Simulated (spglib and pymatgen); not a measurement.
Simulated powder pattern, Co Kα, λ = 1.79026 Å (kinematic, ideal powder, no thermal factors, no anomalous dispersion; the 14 strongest lines at most, above 1 %, up to 2θ = 90°):

```tsv
2θ (°)	I/Imax (%)
20.94	15
23.37	14
31.01	49
31.39	20
31.75	24
34.76	60
35.99	14
36.15	100
39.68	30
47.79	33
47.98	13
48.91	13
63.21	17
76.70	14
```

Problem. Pick the candidate that matches the pattern.
(A) K2VAgS4, Fddd, origin choice 1 (No. 70), a = 5.7946 Å, b = 13.0130 Å, c = 22.3583 Å, α = β = γ = 90.00°
(B) K3VSO3, P2₁/m (No. 11), a = 6.7066 Å, b = 5.9938 Å, c = 8.8638 Å, α = γ = 90.00°, β = 102.64°
(C) K3ScV2O8, P-3m1 (No. 164), a = b = 5.8339 Å, c = 7.4869 Å, α = β = 90.00°, γ = 120.00°
(D) KTl(SO4)2, R32, hexagonal axes (No. 155), a = b = 4.9686 Å, c = 26.1749 Å, α = β = 90.00°, γ = 120.00°

Solution. B, K3VSO3, P2₁/m (No. 11), a = 6.7066 Å, b = 5.9938 Å, c = 8.8638 Å, α = γ = 90.00°, β = 102.64°

Other candidates: K2VAgS4, DFT-relaxed, Materials Project mp-8900; K3ScV2O8, DFT-relaxed, Materials Project mp-1104363; KTl(SO4)2, DFT-relaxed, Materials Project mp-1211257.

Structure: Materials Project mp-561048, relaxed with DFT. By spglib and pymatgen, symprec 0.01 Å.
